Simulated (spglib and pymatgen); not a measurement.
Space group Pnma (No. 62); a = 6.2885 Å, b = 3.7634 Å, c = 15.5975 Å, α = β = γ = 90.00°

| atom | site | symmetry | x | y | z |
|---|---|---|---|---|---|
| K | 4c | .m. | 0.2225 | 0.2500 | 0.7021 |
| Ce | 4c | .m. | 0.2514 | 0.2500 | 0.4381 |
| F | 4c | .m. | 0.1366 | 0.2500 | 0.0370 |
| F | 4c | .m. | 0.0076 | 0.2500 | 0.5596 |
| F | 4c | .m. | 0.1008 | 0.2500 | 0.8628 |
| F | 4c | .m. | 0.0882 | 0.2500 | 0.3053 |

Describe the stacking of atomic layers parallel to (010) and the surface mesh of an ideal cut.

Surface mesh 6.289 Å × 15.597 Å, angle 90.0°, area 98.08 Å². The stacking repeats (up to a lateral shift) every 3.763 Å. Layers (atoms within 0.1 Å grouped), per mesh:

| layer | height (Å) | atoms | formal charge | gap to next (Å) |
|---|---|---|---|---|
| 1 | 0.00 | Ce2 F8 K2 | 0 | 1.88 |
| 2 | 1.88 | Ce2 F8 K2 | 0 | 1.88 |

With formal charges K +1, Ce +3, F -1: every layer is neutral, Tasker type I (non-polar).

The structure is the DFT-relaxed one (GGA, GGA+U or r2SCAN) of Materials Project entry mp-504644. (spglib and pymatgen; tolerance 0.01 Å.)
